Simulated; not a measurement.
Input and output of a self-consistent single point for FeNi3 (Pm-3m, 4 atoms in the cell) (unnamed code).

Method: PBE, harder PAW files (source: dft) (plane waves; the unnamed code).

```
FeNi3
1.0
    3.53429     0.00000     0.00000
    0.00000     3.53429     0.00000
    0.00000     0.00000     3.53429
Fe Ni
1 3
Cartesian
  0.00000   0.00000   0.00000
  0.00000   1.76715   1.76715
  1.76715   0.00000   1.76715
  1.76715   1.76715   0.00000
```
Moments meant for the start (each program seeds them in its own way; μB, in the order of the atoms Fe Ni Ni Ni): 4.0 2.0 2.0 2.0.

Reference input (self-consistent single point, DFT, PBE, plane waves, harder PAW files (source: dft)): basis.ecutwfc = 920 eV; kpoints.mp_grid.grid = 12 12 12; hamiltonian.xc = pbe; hamiltonian.pseudopotentials = {kind: paw, source: dft}; magnetization.spin_polarized = true; scf.occupations.method = cold; scf.occupations.width = 0.2 eV. This run's input differs from it in these lines:

Input for the unnamed code:
```diff
@@ -14,3 +14,3 @@
 kpoints:
-  mp_grid: { grid: [12, 12, 12] }
+  mp_grid: { grid: [6, 6, 6] }
 hamiltonian:
```

The program printed (abridged):

```
SCF iter   1: F=—  HF=-22002.658331 eV  |F-HF|=—  |Δ(HF+E_count)|=         —  Δρ=1.25e-1 (↑1.25e-1 ↓1.18e-1)  dr2=9.76e-1  dr2_m=5.78e0  M=5.253 μB ∫|m|=5.497 μB  β_m=0.30  ethr=1.40e-3  ⟨swp⟩=1.1  Hψ=8546  notcnv=0
Mixer restart at iter 1: flushing history
all-band conjugate gradients solve this SCF's bands
preconditioner: auto → Kerker (q_TF=auto, 2.946 Å⁻¹)
spin=Collinear: Kerker preconditioning applied to the charge; magnetization (m = ρ↑ − ρ↓) channel mixes plain (no charge-response kernel on spin).
   [... lines left out ...]
SCF iter  14: F=—  HF=-22002.295397 eV  |F-HF|=—  |Δ(HF+E_count)|=   8.96e-7  S|Δr|=    0.00e0  Δρ=4.63e-5 (↑1.15e-5 ↓4.63e-5)  dr2=1.29e-6  dr2_m=2.49e-7  M=4.956 μB ∫|m|=5.458 μB  β_m=0.83  ethr=2.42e-9  ⟨swp⟩=2.1  Hψ=2120  notcnv=0  defer=77
SCF iter  15: F=-22002.295397 eV  HF=-22002.295397 eV  |F-HF|=8.02e-8  |Δ(HF+E_count)|=   2.12e-9  S|Δr|=    0.00e0  Δρ=8.79e-6 (↑2.45e-6 ↓8.79e-6)  dr2=7.70e-8  dr2_m=4.60e-9  M=4.956 μB ∫|m|=5.458 μB  ethr=1.43e-10  ⟨swp⟩=7.3  Hψ=7672  notcnv=0
SCF 1 converged in 15 iterations: F = -22002.295397 eV  dr2 = 7.70e-8
Stability not checked (fill_not_monotonic)
Magnetization: 4.9557 μB (37.4779 up, 32.5221 down)
Absolute magnetization: 5.4584 μB (∫|ρ↑−ρ↓|, with the PAW one-centre terms)
Spin contamination: 0.1006 ħ² per cell (⟨S²⟩ above its minimum at these occupations)
Per-site moments (μB) at R_I (Å): [(2.921561469952518, 1.030887467274466), (0.7305452303030472, 1.030887467274466), (0.7305452303030469, 1.030887467274466), (0.7305452303030484, 1.030887467274466)]
Free energy (F): -22002.295397 eV
Internal energy: -22002.298703 eV  (E = F + TS)
E sigma→0 (E₀):  -22002.296499 eV
   [... lines left out ...]
Fermi energy:    18.924919 eV
   [... lines left out ...]
  atom   1  Fe     0.00000000     0.00000000     0.00000000
   [... zero for the other atoms too ...]
--- Stress (GPa, compression-positive) ---
        1.893304       0.000000       0.000000
        0.000000       1.893304       0.000000
        0.000000       0.000000       1.893304
  P = ⅓ Tr σ = 1.8933 GPa (18.933 kbar)
  The stress holds the Pulay correction. Without it, at fixed plane waves, as pw.x and ABINIT print it: P = 1.8877 GPa
```

The run converged in 15 iterations. Against the reference run the free energy drops by 2.3 meV/atom, the pressure goes from 1.63 to 1.89 GPa and the size of the net moment hardly changes (1.21 to 1.24 μB/atom).

The starting cell comes from a database of computed structures (which also holds hypothetical and non-ambient phases and stackings), without a prior relaxation at this level. Its lattice was rescaled by a random factor within 2.5 % of one. The magnetic order is the one reached from the typed start; others were not searched systematically. The unnamed code's pressure includes its estimate of the finite-basis (Pulay) stress.
